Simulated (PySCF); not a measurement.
Gas-phase reaction: 2 SiHCl2 + H2 ⇌ 2 SiH2Cl2

Method: PySCF energies (xtb for GFN2) plus ideal-gas RRHO corrections (1 bar). † marks an energy on the PBE0/def2-TZVP geometry and frequencies; other levels use their own. MP2 and CCSD(T) freeze the core. 6-31G* has spherical d functions here. Open shells (unrestricted): SiHCl2 (multiplicity 2); the rest are closed-shell singlets. GFN2 has no spin-polarisation term. B3LYP is the form with VWN-RPA correlation. SiHCl2: computed as isolated molecules; such fragments, hydroxides, amides, oligomers or adducts are transient or little studied in the gas. MP2 isn't extrapolated to the basis-set limit; its ΔH°(298 K) is -332.7 kJ in def2-SVP and -335.6 kJ in def2-TZVPP. CCSD(T) isn't extrapolated to the basis-set limit; its ΔH°(298 K) is -331.0 kJ in def2-SVP and -333.3 kJ in def2-TZVPP. The harmonic model lacks anharmonicity and excited electronic states, which grow with temperature; levels with a mode under 35 cm⁻¹ are left out.

```
level               ΔE electronic, kJ  ΔH°(298 K), kJ  ΔS°(298 K), J/K  ΔG°(2000 K), kJ
------------------  -----------------  --------------  ---------------  ---------------
B3LYP/def2-TZVP†                 -322            -307             -150                2
CCSD(T)/def2-SVP†                -346            -331             -150              -22
GFN2-xTB                         -430            -415             -149             -112
HF/6-31G*                        -302            -284             -150               28
MP2/def2-SVP†                    -348            -333             -150              -24
PBE/def2-TZVP†                   -306            -291             -150               17
PBE0/def2-TZVP                   -324            -309             -150                0
ωB97X-V/def2-TZVP†               -357            -342             -150              -33
```
ΔH° is lowest at GFN2-xTB and highest at HF/6-31G*. No reference value is set beside these.
